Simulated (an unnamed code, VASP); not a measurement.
# Cross-check of AlN between VASP and the unnamed code, part 2 of 2

One calculation is typed for both programs; each brings its own data sets and cutoff. How far apart do they land?  The cell comes out of the VASP series on this material, whose earlier steps may have relaxed, scaled or displaced it; both programs get it as it stands.

VASP 6.6.1 and the unnamed code.

So far: The starting structure; VASP: zone-centre phonons, PBEsol.

### Step 3. The unnamed code: zone-centre phonons, PBEsol

Level of this step: the unnamed code beside VASP: Kohn-Sham DFT, plane waves, PBEsol (unnamed code).

The unnamed code runs on its default PAW (the set named soft_2) files.

The same cell, functional and mesh now go to the unnamed code, which takes its cutoff from its data sets.

input.yaml reads:

```yaml
crystal:
  lattice:
    - [0.0, 2.183994, 2.183994]
    - [2.183994, 0.0, 2.183994]
    - [2.183994, 2.183994, 0.0]
  atoms:
    - { symbol: Al, position: [0.0, 0.0, 0.0] }
    - { symbol: "N", position: [0.75, 0.75, 0.75] }
hamiltonian:
  xc: pbesol
  pseudopotentials: { kind: paw }
kpoints:
  mp_grid: { grid: [16, 16, 16] }
scf:
  occupations: { method: fixed }
phonons:
  method: dfpt
  qpoints: [[0, 0, 0]]
  dielectric: true
  rigid_motions: translations
```

Run with:

```
$ dft run input.yaml --threads 4 --pin off --max-ram 9216MiB --backend cpu --events-out ev --progress --plain --runs-dir out
```

Numbers of over 12 decimals in the logs are rounded to 6 here.

What it wrote:

```text
Engine: dft, aarch64-unknown-linux-gnu
Pseudopotentials: kind: paw
Pseudopotential: Al, paw, valence charge 3, recommended cutoff 420 eV (normal), Al.paw
Pseudopotential: N, paw, valence charge 5, recommended cutoff 420 eV (normal), N.paw
Functional definition: PBEsol
  exchange = pbesol_x
  correlation = pbesol_c
Crystal: 2 atoms, lattice volume = 20.835 Å³
Basis set: ecut = 420 eV, 411 PW (Γ), exchange–correlation on 48×48×48 points (8 copies of the dense FFT grid, shifted against one another)
Bands: 8, of which v1, the nominal top of the filled ones, is band 4 counted from 1 (3 counted from 0)
Symmetry: 24 space group operations
k-points: 621 of 4096 (irreducible under 4 space group operations, time reversal used)
Non-local potential: Al, projectors of the file, l = 0: 2, l = 1: 2, l = 2: 1
Non-local potential: N, projectors of the file, l = 0: 2, l = 1: 2, l = 2: 1
PAW form: soft (Blöchl's): semilocal exchange-correlation on the pseudo side does not see the compensation charge
PAW frozen core: Al, regenerated for the run's functional, and the local potential with it (the file was generated under x = pbe(κ = 0.804, μ = 0.219515), c = pbe(β = 0.066725))
PAW frozen core: N, regenerated for the run's functional, and the local potential with it (the file was generated under x = pbe(κ = 0.804, μ = 0.219515), c = pbe(β = 0.066725))
PAW one-centre angular grid: Al, 110 points (default); XC on 64 Gauss nodes
PAW one-centre angular grid: N, 110 points (default); XC on 64 Gauss nodes
Initial density: superposition of atomic densities (neutral atoms: chi_scale 0, normalization atom), corrected by the library's trained network
Initial wavefunctions: pseudopotential atomic-orbital guess
Functional: x = pbesol(κ = 0.804, μ = 0.123457), c = pbesol(β = 0.046)
SCF iter   1: F=—  HF=-905.919538 eV  |F-HF|=—  |Δ(HF+E_count)|=         —  Δρ=9.94e-3  dr2=2.20e-2  ethr=1.77e-3  ⟨swp⟩=4.7  Hψ=32884  notcnv=0  defer=159
preconditioner: auto → none  [insulator: Δε(μ)=3.050 eV  Ē_g=15.237 eV  n_scr=0 (ndim 8)  ℏωp=23.0 eV  f_vac=0.000  ε∞_Penn≈3.3]
SCF iter   2: F=—  HF=-905.914076 eV  |F-HF|=—  |Δ(HF+E_count)|=   5.46e-3  Δρ=4.24e-3  dr2=2.90e-3  ethr=2.75e-4  ⟨swp⟩=2.7  Hψ=12363  notcnv=0  defer=1234
SCF iter   3: F=—  HF=-905.913178 eV  |F-HF|=—  |Δ(HF+E_count)|=   8.97e-4  Δρ=6.20e-4  dr2=4.29e-5  ethr=3.62e-5  ⟨swp⟩=2.5  Hψ=8208  notcnv=0  defer=1186
SCF iter   4: F=—  HF=-905.913179 eV  |F-HF|=—  |Δ(HF+E_count)|=   3.05e-7  Δρ=5.22e-5  dr2=1.87e-7  ethr=5.36e-7  ⟨swp⟩=1.9  Hψ=6577  notcnv=0  defer=24
SCF iter   5: F=—  HF=-905.913179 eV  |F-HF|=—  |Δ(HF+E_count)|=   3.07e-8  Δρ=5.07e-6  dr2=1.95e-9  ethr=2.33e-9  ⟨swp⟩=2.3  Hψ=7319  notcnv=0
SCF iter   6: F=-905.913179 eV  HF=-905.913179 eV  |F-HF|=1.49e-11  |Δ(HF+E_count)|=   1.48e-9  Δρ=4.40e-7  dr2=1.54e-11  ethr=1.25e-12  ⟨swp⟩=6.8  Hψ=27096  notcnv=0
SCF 1 converged in 6 iterations: F = -905.913179 eV  dr2 = 1.54e-11
  greatest PAW one-centre occupation: 0.786 electrons in one spin orbital (limit 2), on the N atom at site 1 (counted from 0), in its partial waves of l = 0
DFPT response loops at Γ: preconditioner auto → none (the input reference at scf.mixing.eps_inf says where Resta's filter doesn't serve); β = 0.50; Broyden in place of MSR1
SCF converged after 6 iterations
Free energy (F): -905.913179 eV
Harris-Foulkes:  -905.913179 eV  (|F-HF|=1.49e-11)
Internal energy: -905.913179 eV  (E = F + TS)
E sigma→0 (E₀):  -905.913179 eV
Fermi energy:    6.872372 eV
--- Per-component energies (eV) ---
  E_band       = 14.537795
  E_kinetic    = 158.830143
  E_local      = -221.667350  (includes V_loc(G=0)·N_el)
  E_nonlocal   = 55.748181
  E_hartree    = 76.214242
  E_xc         = -100.694940
  E_vxc        = -107.463457  (∫ρ·V_xc dr)
  E_paw        = -577.787293  (= ΣΔE_a)
  E_vpaw       = -23.338275  (= ΣTr[D̂ρ^β])
  E_aug_tail   = 0.000094  (compensation charges beyond the density's cutoff)
  E_ewald      = -296.603495
  E_core_change = 0.047238  (= ΣΔE_core)
  E_smearing   = -0.000000  (= −TS)
  E_closure    = 0.000000  (closes the sum)
  Σ components = -905.913179   (vs F -905.913179, Δ=0.00e0)
--- Band table (eV; the first three rows and the last of 621) ---
  k-point 0: bands = ["-8.0770", "6.8724", "6.8724", "6.8724", "10.9893", "19.3407", "19.3407", "19.3407"]
  k-point 1: bands = ["-8.0188", "6.5189", "6.8515", "6.8515", "11.2831", "19.1776", "19.4022", "19.4022"]
  k-point 2: bands = ["-7.8474", "5.6803", "6.7936", "6.7936", "11.9373", "18.7660", "19.5116", "19.5116"]
  k-point 620: bands = ["-5.2935", "3.0720", "3.3901", "4.1412", "12.8169", "18.1365", "18.7434", "18.9927"]
--- Phonons (Γ-DFPT): 2 representative perturbations + reference, on 621 of 4096 k-points (Σ response iterations 6) ---
  k mesh reduced under 4 symmetry operations, with k and −k counted as one. Each operation leaves every solved perturbation unchanged. A smaller set is not considered because the run solves the response to a homogeneous field
  ASR residual: 2.184e-4 → 0.000e0 eV/Å²; symmetrization residual: 4.941e-7 eV/Å²
  ASR residual per site (eV/Å²): 6.50e-5 2.18e-4
  Γ frequencies (cm⁻¹): 0.00 0.00 0.00 654.70 654.70 654.70
  ε∞ (high-frequency dielectric tensor):
        4.633403     0.000000     0.000000
       -0.000000     4.633403     0.000000
        0.000000     0.000000     4.633403
  ε⁰ (static dielectric tensor: ions relaxed, cell fixed):
        8.511391    -0.000000     0.000000
       -0.000000     8.511391    -0.000000
        0.000000    -0.000000     8.511391
  ε⁰ − ε∞ (ionic part):
        3.877988    -0.000000     0.000000
       -0.000000     3.877988    -0.000000
        0.000000    -0.000000     3.877988
  softest optical mode at Γ: 654.70 cm⁻¹; the repairs (sum rule, projections) moved no ω² at Γ by more than (2.07 cm⁻¹)²
  Born effective charges Z* (e; rows j = field, columns β = displacement):
    site 0:
         2.54742   -0.00000    0.00000
         0.00000    2.54742    0.00000
         0.00000    0.00000    2.54742
    site 1:
        -2.54742    0.00000   -0.00000
        -0.00000   -2.54742   -0.00000
        -0.00000   -0.00000   -2.54742
  Z* charge neutrality: 1.971e-5 e pre-enforcement
  k-mesh period / interband length: 49.4 Å / 1.81 Å = 27.26 at k = (0.0000, 0.0000, 0.0000), direct gap 4.117 eV — 14 or more, which is no proof of convergence
  optical modes at Γ without the LO–TO term, one row a degenerate level:
      ω (cm⁻¹)  modes    IR ((D/Å)²/amu)
        654.70      3            48.7121
  optical modes at Γ + LO–TO along q̂ = [1.0000, 0.0000, 0.0000]:
      ω (cm⁻¹)  modes    IR ((D/Å)²/amu)
        654.70      2            32.4747
        887.34      1            16.2374
  optical modes at Γ + LO–TO along q̂ = [0.0000, 1.0000, 0.0000]:
      ω (cm⁻¹)  modes    IR ((D/Å)²/amu)
        654.70      2            32.4747
        887.34      1            16.2374
  optical modes at Γ + LO–TO along q̂ = [0.0000, 0.0000, 1.0000]:
      ω (cm⁻¹)  modes    IR ((D/Å)²/amu)
        654.70      2            32.4747
        887.34      1            16.2374
--- Phonons (arbitrary-q DFPT): 1 explicit q-point ---
  q = [0, 0, 0] (of the zone-centre solve; hermiticity 6.80e-8, symmetrization 1.71e-15): 0.00 0.00 0.00 654.70 654.70 654.70
  sum rule: each row above includes the acoustic sum rule's correction from the zone centre's row sums; it moved no ω² by more than (2.06 cm⁻¹)²
```

It took 20 s on 4 threads of Arm Neoverse N1, shared host; peak memory 0.59 GiB.

Reading the cycles: dr2 is the Hartree energy of the density residual (eV), the measure of convergence; HF is the Harris–Foulkes estimate of the energy, which meets the free energy F at convergence.

### Step 4. Differences

Known differences besides the PAW data sets themselves: the cutoff is 420 eV in the unnamed code and 520 eV in VASP; the unnamed code makes its cores anew for this functional, VASP keeps those of its PBE data sets; VASP leaves aspherical gradient terms in its spheres out (LASPH is not set), the unnamed code keeps them. Total energies have different zeros and are not compared.

Compared:

```
                                     quantity  unnamed  VASP  difference
                                        ε∞ xx    4.63   4.62     +0.27 %
                                        ε∞ yy    4.63   4.62     +0.27 %
                                        ε∞ zz    4.63   4.62     +0.27 %
Born charge of Al1 (mean of the diagonal) (e)    2.55   2.53       +0.01
 Born charge of N2 (mean of the diagonal) (e)   -2.55  -2.53       -0.01
                           mode 4 to 6 (cm⁻¹)   654.7  657.9     -0.48 %
```

### Step 5. Outcome

```json
{
  "difference in mode 4 to 6 (zone-centre phonons, PBEsol)": "-0.48 %"
}
```

The difference in mode 4 to 6 is -0.48 % (zone-centre phonons, PBEsol), within the 3 % picked in this series as the mark of a large difference. Differences of this kind measure data sets and numerical settings, not the functional's error against experiment.

[Lines on the potential files, build, host, timing and source positions are cut from VASP's logs without a mark.]

[Logs are printed without paths, hosts, clocks, repeated set-up lines and the standing remarks that a program may print on its own settings, such as how far it seeks lower states.]

[Hosts, paths, dates, database ids (printed as entryN), source tags and the programs' standing remarks are cut or masked in the printed files.]
